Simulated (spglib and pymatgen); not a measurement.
Simulated powder pattern, Cu Kα, λ = 1.54184 Å (kinematic, ideal powder, no thermal factors, no anomalous dispersion; the 14 strongest lines at most, above 1 %, up to 2θ = 90°):

```json
[
 {"2θ (°)": "24.65", "I/Imax (%)": "40"},
 {"2θ (°)": "32.37", "I/Imax (%)": "6.2"},
 {"2θ (°)": "36.75", "I/Imax (%)": "56"},
 {"2θ (°)": "37.74", "I/Imax (%)": "100"},
 {"2θ (°)": "38.31", "I/Imax (%)": "15"},
 {"2θ (°)": "46.43", "I/Imax (%)": "43"},
 {"2θ (°)": "53.26", "I/Imax (%)": "10"},
 {"2θ (°)": "54.13", "I/Imax (%)": "15"},
 {"2θ (°)": "60.63", "I/Imax (%)": "25"},
 {"2θ (°)": "61.71", "I/Imax (%)": "14"},
 {"2θ (°)": "67.76", "I/Imax (%)": "13"},
 {"2θ (°)": "68.88", "I/Imax (%)": "18"},
 {"2θ (°)": "74.03", "I/Imax (%)": "12"},
 {"2θ (°)": "80.25", "I/Imax (%)": "20"}
]
```

Problem. Pick the candidate that matches the pattern.
A. Ce(CoP)2, I4/mmm (No. 139), a = b = 3.9116 Å, c = 9.3990 Å, α = β = γ = 90.00°
B. CoPS, P2₁3 (No. 198), a = b = c = 5.4016 Å, α = β = γ = 90.00°
C. Li2CeP2, P-3m1 (No. 164), a = b = 4.1542 Å, c = 6.6445 Å, α = β = 90.00°, γ = 120.00°
D. La(CoP)2, I4/mmm (No. 139), a = b = 3.8004 Å, c = 11.0141 Å, α = β = γ = 90.00°

Solution. A, Ce(CoP)2, I4/mmm (No. 139), a = b = 3.9116 Å, c = 9.3990 Å, α = β = γ = 90.00°

Other candidates: La(CoP)2, DFT-relaxed, Materials Project mp-4402; CoPS, DFT-relaxed, Materials Project mp-1226003; Li2CeP2, DFT-relaxed, Materials Project mp-9912.

Structure: Materials Project mp-5820, relaxed with DFT. Analysis: spglib and pymatgen, 0.01 Å.
